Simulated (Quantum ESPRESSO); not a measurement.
Field gradients of NaLi2BrO from a PBE PAW density (pw.x of a modified build of Quantum ESPRESSO, JTH datasets) with the all-electron reconstruction of Petrilli and co-workers, 30 Ha, k-mesh 6×6×6 through Γ:

```xyz
5
Lattice="4.7382 0.0000 0.0000 0.0000 3.9887 0.0000 0.0000 0.0000 3.9887" Properties=species:S:1:pos:R:3 pbc="T T T"
Na     2.3691     0.0000     0.0000
Li     0.0000     1.9943     0.0000
Li     0.0000     0.0000     1.9943
Br     2.3691     1.9943     1.9943
O      0.0000     0.0000     0.0000
```
The cell was made here from a computed Materials Project entry: one of 3 Li replaced by Na, cell and atoms relaxed (PBE without dispersion, pw.x of Quantum ESPRESSO, symmetry kept). The parent is Li3BrO in Pm-3m; whether this form has been observed was not checked. The swapped cell is a model, not a known phase. Stability against distortions was not tested.

Vzz is the sum of three terms, each taken along its main axis: the smooth valence density, the ions (nucleus and frozen core) with the augmentation charges of all other spheres, and the all-electron minus smooth density in the atom's own sphere. The split hangs on the datasets.  Cores are frozen. Against all-electron runs on small test molecules, this scheme's |Vzz| missed by +6 % on Li, −5 % on Br, −2 to +6 % on O. Na had no test against all-electron runs.

| site | smooth valence density | ions and other spheres | own sphere | Vzz (a.u.) |
|---|---|---|---|---|
| Na (atom 1) | -0.096 | 0.073 | … | … |
| Li (atoms 2, 3) | -0.377 | 0.312 | … | … |
| Br (atom 4) | 0.097 | -0.083 | … | … |
| O (atom 5) | -0.108 | 0.084 | … | … |

### Question
Some entries are withheld; supply them.

### Answer

- Na (atom 1), own sphere: -0.218
- Na (atom 1), Vzz (a.u.): -0.242
- Li (atoms 2, 3), own sphere: -0.006
- Li (atoms 2, 3), Vzz (a.u.): -0.071
- Br (atom 4), own sphere: 0.538
- Br (atom 4), Vzz (a.u.): 0.552
- O (atom 5), own sphere: -0.092
- O (atom 5), Vzz (a.u.): -0.117
